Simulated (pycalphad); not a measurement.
All values are pycalphad results on the COST 507 light-alloy database (1999) (1 atm), not direct measurements. These are 1990s assessments: newer ones move some temperatures and phases. Kinetics are ignored, which matters at the lower temperatures.

Task: How does the equilibrium phase assembly of Al-12.62Mn-0.75Fe (at.%) change on cooling from 1577 °C to 227 °C?

Result: 
| T (°C) | phases above | phases below |
|---|---|---|
| 921.2 | liquid | AL4MN + liquid |
| 725.8 | AL4MN + liquid | AL4MN + AL6MN + liquid |
| 712.2 | AL4MN + AL6MN + liquid | AL6MN + liquid |
| 658.0 | AL6MN + liquid | AL6MN + fcc |
| 338.0 | AL6MN + fcc | AL12MN + AL6MN + fcc |
| 317.1 | AL12MN + AL6MN + fcc | AL12MN + AL6MN |
Changes were sought between steps of 25 K, so a narrower field can be missed.

Database names, with the compositions (at.%) that they take in these runs: AL4MN: Al 80 Mn 19 Fe 1; AL6MN: Al 86 Mn 13 Fe 1; AL12MN: Al 92 Mn 8.
